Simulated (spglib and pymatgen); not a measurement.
# SmSbO$_{4}$ structure problem

The cell below is in an arbitrary setting: basis, origin, orientation and order of atoms are not standard.

```
SmSbO4
1.0
    0.03031    -4.02455     8.47781
    3.69120     0.88536     3.90992
   -3.56641     6.42409     1.91223
O Sb Sm
16 4 4
Cartesian
 -1.32774   2.36284   9.86111
 -1.87410   3.83974   5.38812
  1.91889   1.10976   6.56088
  2.36878  -1.32271   7.52729
  0.29083   6.43416   6.55437
  1.63244  -0.56690  10.15171
  0.39262   2.81882   3.81721
  0.78983   1.42265  12.19380
  0.02180   3.72733   7.59066
 -3.08361   3.20091   7.53142
 -1.50328   2.93123   1.61467
 -0.04104   0.07250   4.67911
 -0.25354  -2.46736   8.24362
 -0.12343   0.27117   7.82202
  1.45020   2.09672   9.39926
 -1.44044   6.58606   4.52621
  0.16466   3.61764   9.52455
  1.80634   0.37165   8.41853
  2.07537  -0.09827  12.06851
  0.43369   3.14772  13.17453
  0.19792   1.26778   2.09892
  1.88701  -1.03331   5.19418
 -0.07662   2.13546   5.95918
 -1.40486   4.52310   3.24615
```

Q: Determine the space group and list the independent atoms.

A: Monoclinic, point group 2/m, Pearson symbol mP24; the primitive cell holds 24 atoms. Sites, in one of the equivalent choices of origin:

Space group P2₁/c (No. 14); a = 7.6403 Å, b = 5.4494 Å, c = 7.5924 Å, α = γ = 90.00°, β = 99.68°

```
atom  site  symmetry       x       y       z
----  ----  --------  ------  ------  ------
Sm      4e         1  0.1475  0.2256  0.3958
Sb      4e         1  0.6631  0.2308  0.3036
O       4e         1  0.1185  0.5222  0.1731
O       4e         1  0.6680  0.3671  0.0576
O       4e         1  0.1735  0.5001  0.6257
O       4e         1  0.4373  0.4094  0.3018
```

The structure is the DFT-relaxed one (GGA, GGA+U or r2SCAN) of Materials Project entry mp-13196. (spglib and pymatgen; tolerance 0.01 Å.)
